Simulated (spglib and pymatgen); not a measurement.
Er₅Ni₂Bi in I4/mcm

Space group I4/mcm (No. 140); a = 7.568 Å, b = 7.568 Å, c = 13.355 Å, α = 90.00°, β = 90.00°, γ = 90.00°

```
atom  site  symmetry       x       y       z
----  ----  --------  ------  ------  ------
Er      4c     4/m..  0.0000  0.0000  0.0000
Er     16l       ..m  0.1555  0.3445  0.1332
Ni      8h      m.2m  0.3680  0.1320  0.0000
Bi      4a       422  0.0000  0.0000  0.2500
```

In the conventional cell, repeated periodically, the Er atom at (0.0000, 0.0000, 0.0000) of the first cell is replaced by Sc; no atom relaxes.

Give the symmetry of the changed crystal and its independent sites.

Tetragonal, point group 4/m (order 8, from 16), Pearson symbol tP32. Geometry alone; nothing is said of energy. Sites in one of the equivalent settings:

Space group P4/m (No. 83); a = b = 7.568 Å, c = 13.355 Å, α = β = γ = 90.00°

| atom | site | symmetry | x | y | z |
|---|---|---|---|---|---|
| Er | 1c | 4/m.. | 0.5000 | 0.5000 | 0.0000 |
| Sc | 1a | 4/m.. | 0.0000 | 0.0000 | 0.0000 |
| Er | 8l | 1 | 0.1555 | 0.3445 | 0.1332 |
| Er | 8l | 1 | 0.3445 | 0.1555 | 0.3668 |
| Ni | 4j | m.. | 0.3680 | 0.1320 | 0.0000 |
| Bi | 2h | 4.. | 0.5000 | 0.5000 | 0.2500 |
| Bi | 2g | 4.. | 0.0000 | 0.0000 | 0.2500 |
| Er | 1b | 4/m.. | 0.0000 | 0.0000 | 0.5000 |
| Er | 1d | 4/m.. | 0.5000 | 0.5000 | 0.5000 |
| Ni | 4k | m.. | 0.1320 | 0.3680 | 0.5000 |

The structure is the DFT-relaxed one (GGA, GGA+U or r2SCAN) of Materials Project entry mp-1213249. By spglib and pymatgen, symprec 0.01 Å.
